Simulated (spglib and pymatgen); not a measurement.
Simulated powder pattern, Co Kα, λ = 1.79026 Å (kinematic, ideal powder, no thermal factors, no anomalous dispersion; the 14 strongest lines at most, above 1 %, up to 2θ = 90°):

```csv
2θ (°),I/Imax (%)
21.47,6.2
30.54,5.4
37.64,100
43.74,50
49.22,3.1
54.29,2.3
63.58,34
67.94,1.5
72.17,1.0
76.30,40
80.36,12
88.36,1.3
```

**Question.** Which structure gives this pattern?
A. Sm3Ga, Pm-3m (No. 221), a = b = c = 4.8059 Å, α = β = γ = 90.00°
B. GaBi, F-43m (No. 216), a = b = c = 6.3653 Å, α = β = γ = 90.00°
C. Ga2I3, P2₁/c (No. 14), a = 7.7629 Å, b = 8.5940 Å, c = 13.9637 Å, α = γ = 90.00°, β = 121.94°
D. GaN, F-43m (No. 216), a = b = c = 4.5070 Å, α = β = γ = 90.00°

**Answer.** A, Sm3Ga, Pm-3m (No. 221), a = b = c = 4.8059 Å, α = β = γ = 90.00°

Other candidates: Ga2I3, DFT-relaxed, Materials Project mp-636675; GaBi, DFT-relaxed, Materials Project mp-1018126; GaN, DFT-relaxed, Materials Project mp-830.

Coordinates from mp-20366 of the Materials Project (computed, not measured). Worked out with spglib and pymatgen to 0.01 Å.
